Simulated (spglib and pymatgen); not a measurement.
BiS$_{2}$ in C2/m

Space group C2/m (No. 12); a = 15.8710 Å, b = 4.0441 Å, c = 11.6546 Å, α = γ = 90.00°, β = 127.11°

```
atom  site  symmetry       x       y       z
----  ----  --------  ------  ------  ------
Bi      4i         m  0.2998  0.0000  0.4011
Bi      4i         m  0.3914  0.0000  0.1062
S       4i         m  0.3420  0.0000  0.6555
S       4i         m  0.2888  0.5000  0.1502
S       4i         m  0.0777  0.0000  0.0384
S       4i         m  0.0356  0.0000  0.4493
```

Q: Decompose the zone-centre vibrations into irreducible representations and say which are IR or Raman active.

A: Point group 2/m, 12 atoms in the primitive cell, 36 modes. Γ = 12Ag + 6Bg + 6Au + 12Bu. Acoustic: Au + 2Bu. IR active: 5Au + 10Bu. Raman active: 12Ag + 6Bg. Silent: none. (Labels as in phonopy's character tables, standard setting.)

Structure: Materials Project mp-971673, relaxed with DFT. By spglib and pymatgen, symprec 0.01 Å.
